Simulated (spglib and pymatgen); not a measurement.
Simulated powder pattern, Co Kα, λ = 1.79026 Å (kinematic, ideal powder, no thermal factors, no anomalous dispersion; the 14 strongest lines at most, above 1 %, up to 2θ = 90°):

| 2θ (°) | I/Imax (%) |
|---|---|
| 18.91 | 9.3 |
| 30.93 | 51 |
| 38.37 | 16 |
| 40.72 | 100 |
| 42.43 | 53 |
| 45.91 | 41 |
| 49.46 | 11 |
| 49.66 | 25 |
| 63.99 | 12 |
| 64.28 | 15 |
| 67.33 | 27 |
| 82.28 | 16 |
| 85.08 | 11 |
| 86.99 | 12 |

Question: Which structure gives this pattern?
(A) Zr4Al3, P6/mmm (No. 191), a = b = 5.4381 Å, c = 5.3983 Å, α = β = 90.00°, γ = 120.00°
(B) ZrAl, Cmcm (No. 63), a = 3.3787 Å, b = 10.8957 Å, c = 4.2631 Å, α = β = γ = 90.00°
(C) ZrAl3, I4/mmm (No. 139), a = b = 3.9951 Å, c = 17.2455 Å, α = β = γ = 90.00°
(D) Zr2Al, I4/mcm (No. 140), a = b = 6.8469 Å, c = 5.3770 Å, α = β = γ = 90.00°

Answer: B, ZrAl, Cmcm (No. 63), a = 3.3787 Å, b = 10.8957 Å, c = 4.2631 Å, α = β = γ = 90.00°

Other candidates: Zr2Al, DFT-relaxed, Materials Project mp-12773; ZrAl3, DFT-relaxed, Materials Project mp-395; Zr4Al3, DFT-relaxed, Materials Project mp-12752.

Structure: Materials Project mp-11233, relaxed with DFT. Worked out with spglib and pymatgen to 0.01 Å.
